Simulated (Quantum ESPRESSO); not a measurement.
Input and output of a dielectric-response calculation for AlN (F-43m, 2 atoms in the cell) (Quantum ESPRESSO).

Computed with PBE, SSSP 1.1.2 efficiency (PBE) pseudopotentials (plane waves; Quantum ESPRESSO).

```yaml
crystal:
  lattice:
    - [-2.16718, 0.00000, 2.16718]
    - [0.00000, 2.16718, 2.16718]
    - [-2.16718, 2.16718, 0.00000]
  atoms:
    - { symbol: Al, position: [0.00000, 0.00000, 0.00000] }
    - { symbol: N, position: [0.75000, 0.75000, 0.75000] }
```

Reference input (self-consistent single point, DFT, PBE, plane waves, SSSP 1.1.2 efficiency (PBE) pseudopotentials): ecutwfc = 45 Ry; ecutrho = 360 Ry; occupations = smearing; smearing = gauss; degauss = 0.000734986 Ry; potentials = {Al: Al.pbe-n-kjpaw_psl.1.0.0.UPF, N: N.pbe-n-radius_5.UPF}; K_POINTS = automatic 11 11 11 0 0 0; conv_thr = 1e-10 Ry. This run's input differs from it in these lines:

```diff
@@ -14,5 +14,4 @@
  ecutrho = 360
- occupations = 'smearing'
- smearing = 'gauss'
- degauss = 0.000734986
+ occupations = 'fixed'
+ nbnd = 6
 /
@@ -28,3 +27,3 @@
 K_POINTS {automatic}
-11 11 11  0 0 0
+9 9 9  0 0 0
```

Step 2 (ph.x):

```fortran
phonons at the zone centre
&INPUTPH
 outdir = './tmp/'
 tr2_ph = 1.0d-14
 trans = .false.
 epsil = .true.
 zeu = .true.
/
0.0 0.0 0.0
```

Output, abridged:

Output of step 1:

```
     Self-consistent Calculation

     iteration #  1     ecut=    45.00 Ry     beta= 0.70

     total energy              =     -59.63698073 Ry
     estimated scf accuracy    <       0.60637098 Ry

     iteration #  2     ecut=    45.00 Ry     beta= 0.70

     total energy              =     -59.84556725 Ry
     estimated scf accuracy    <       0.33316251 Ry

     iteration #  3     ecut=    45.00 Ry     beta= 0.70

     total energy              =     -59.88427078 Ry
     estimated scf accuracy    <       0.00831858 Ry

   [... 14 blocks of this kind left out ...]

     iteration # 18     ecut=    45.00 Ry     beta= 0.70

     total energy              =     -59.89136239 Ry
     estimated scf accuracy    <          2.2E-10 Ry

     iteration # 19     ecut=    45.00 Ry     beta= 0.70
     End of self-consistent calculation

     highest occupied, lowest unoccupied level (ev):     7.1762   10.6947

!    total energy              =     -59.89136239 Ry
     estimated scf accuracy    <          2.7E-12 Ry

     convergence has been achieved in  19 iterations

     Forces acting on atoms (cartesian axes, Ry/au):

     atom    1 type  1   force =     0.00000000    0.00000000    0.00000000
     atom    2 type  2   force =     0.00000000    0.00000000    0.00000000

     Total force =     0.000000     Total SCF correction =     0.000000

          total   stress  (Ry/bohr**3)                   (kbar)     P=      103.51
   0.00070367   0.00000000   0.00000000          103.51        0.00        0.00
  -0.00000000   0.00070367   0.00000000           -0.00      103.51        0.00
   0.00000000   0.00000000   0.00070367            0.00        0.00      103.51

   JOB DONE.
```

Output of step 2:

```
     Reading xml data from directory:

     ./tmp/pwscf.save/
     file Al.pbe-n-kjpaw_psl.1.0.0.UPF: wavefunction(s)  3S 3P renormalized

     G-vector sticks info
     --------------------
     sticks:   dense  smooth     PW     G-vecs:    dense   smooth      PW
     Sum         847     421    139                15905     5601    1067

     Reading collected, re-writing distributed wavefunctions in ./tmp/

     Number and degeneracy of irreps per q-point
       N         xq(1)         xq(2)         xq(3)   N irreps
       1   0.000000000   0.000000000   0.000000000       2
        3   3

     Calculation of q =    0.0000000   0.0000000   0.0000000

     phonons at the zone centre

     bravais-lattice index     =            2
     lattice parameter (alat)  =       8.1907  a.u.
     unit-cell volume          =     137.3758 (a.u.)^3
     number of atoms/cell      =            2
     number of atomic types    =            2
     kinetic-energy cut-off    =      45.0000  Ry
     charge density cut-off    =     360.0000  Ry
     convergence threshold     =      1.0E-14
     beta                      =       0.7000
     number of iterations used =            4
     Exchange-correlation= PBE
                           (   1   4   3   4   0   0   0)

     crystal axes: (cart. coord. in units of alat)
               a(1) = ( -0.5000  0.0000  0.5000 )
               a(2) = (  0.0000  0.5000  0.5000 )
               a(3) = ( -0.5000  0.5000  0.0000 )

     reciprocal axes: (cart. coord. in units 2 pi/alat)
               b(1) = ( -1.0000 -1.0000  1.0000 )
               b(2) = (  1.0000  1.0000  1.0000 )
               b(3) = ( -1.0000  1.0000 -1.0000 )

     Atoms inside the unit cell:

     Cartesian axes

     site n.  atom      mass           positions (alat units)
        1  Al     26.9815   tau(    1) = (    0.00000    0.00000    0.00000  )
        2  N      14.0070   tau(    2) = (   -0.75000    0.75000    0.75000  )

     25 Sym.Ops. (with q -> -q+G )

     G cutoff =  611.7721  (  15905 G-vectors)     FFT grid: ( 36, 36, 36)
     number of k points=    35
                       cart. coord. in units 2pi/alat
        k(    1) = (   0.0000000   0.0000000   0.0000000), wk =   0.0027435
        k(    2) = (  -0.1111111   0.1111111  -0.1111111), wk =   0.0219479
        k(    3) = (  -0.2222222   0.2222222  -0.2222222), wk =   0.0219479
   [... 32 lines left out ...]

     ./Al.pbe-n-kjpaw_psl.1.0.0.UPF
     Pseudo is Projector augmented-wave + core cor, Zval =  3.0
     Shape of augmentation charge: PSQ
     Using radial grid of 1135 points,  6 beta functions with:
     Q(r) pseudized with 0 coefficients

     ./N.pbe-n-radius_5.UPF
     Pseudo is Ultrasoft + core correction, Zval =  5.0
     Using radial grid of 1085 points,  4 beta functions with:
     Q(r) pseudized with 0 coefficients

     Mode symmetry, T_d (-43m)  point group:

     Electric field:
     Dielectric constant
     Born effective charges as d Force / d E

     Atomic displacements:
     There are    2 irreducible representations

     Representation     1      3 modes -  To be done

     Representation     2      3 modes -  To be done

     Electric Fields Calculation

      iter #   1   av.it.:   6.2
      thresh= 1.000E-02 alpha_mix =  0.700 |ddv_scf|^2 =  2.462E-08

      iter #   2   av.it.:  11.0
      thresh= 1.569E-05 alpha_mix =  0.700 |ddv_scf|^2 =  8.106E-10

   [... 2 blocks of this kind left out ...]

      iter #   5   av.it.:  10.8
      thresh= 9.096E-08 alpha_mix =  0.700 |ddv_scf|^2 =  1.608E-15

     End of electric fields calculation

          Dielectric constant in cartesian axis

          (       4.537921471      -0.000000000       0.000000000 )
          (       0.000000000       4.537921471       0.000000000 )
          (      -0.000000000       0.000000000       4.537921471 )

          Effective charges (d Force / dE) in cartesian axis without acoustic sum rule applied (asr)

           atom    1  Al    Mean Z*:        2.54232
      Ex  (        2.54232        0.00000       -0.00000 )
      Ey  (        0.00000        2.54232        0.00000 )
      Ez  (       -0.00000       -0.00000        2.54232 )
           atom    2  N     Mean Z*:       -2.54091
      Ex  (       -2.54091        0.00000        0.00000 )
      Ey  (        0.00000       -2.54091        0.00000 )
      Ez  (       -0.00000        0.00000       -2.54091 )

          Effective charges Sum: Mean:        0.00141
              0.00141        0.00000       -0.00000
              0.00000        0.00141        0.00000
             -0.00000        0.00000        0.00141

          Effective charges (d Force / dE) in cartesian axis with asr applied:
           atom    1  Al    Mean Z*:        2.54161
      E*x (        2.54161       -0.00000       -0.00000 )
      E*y (       -0.00000        2.54161        0.00000 )
      E*z (        0.00000       -0.00000        2.54161 )
           atom    2  N     Mean Z*:       -2.54161
      E*x (       -2.54161        0.00000        0.00000 )
      E*y (        0.00000       -2.54161       -0.00000 )
      E*z (       -0.00000        0.00000       -2.54161 )
   JOB DONE.
```

The run converged in 19 iterations. 

Summary of the result:
```
Item                                                                                                Result
----------------------------------------------------------------------------------------  ----------------
Free energy E − TS                                                                            -814.8635 eV
Top of the valence band (on the code's own zero)                                                   7.18 eV
Gap on the k-point mesh                                                                            3.52 eV
Pressure                                                                                         10.35 GPa
ε∞ at this k-point mesh, which may be far from converged in small-gap cells (xx, yy, zz)  4.54, 4.54, 4.54
Born charges at this mesh (mean of the diagonal, e)                                       Al 2.54, N -2.54
```

The starting cell comes from a database of computed structures (which also holds hypothetical and non-ambient phases and stackings), without a prior relaxation at this level. Its lattice was rescaled by a random factor within 2.5 % of one. With a pressure of about 10 GPa the cell is away from its equilibrium volume at this level.
